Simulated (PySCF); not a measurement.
AlF, SMILES [F][Al] (connectivity only; charge and spin as stated), neutral, multiplicity 1. Coordinates come from a PBE0-D3(BJ)/def2-TZVPD optimisation.

TDA-CAM-B3LYP/def2-TZVPD (PySCF 2.14.0) puts the lowest singlet excitations at 5.73, 5.73, 6.79, 7.24, 8.00, 8.00 eV.

Question: What are the lowest excitation roots from ADC(3)/aug-cc-pVDZ (PySCF 2.14.0)? (An estimate is asked for; the answer gives what the named calculation found.)

Answer: 5.32, 5.32, 6.62, 7.13, 7.81, 7.81 eV. S1 differs by -0.41 eV (second minus first; roots are paired by order, and the bases may differ).
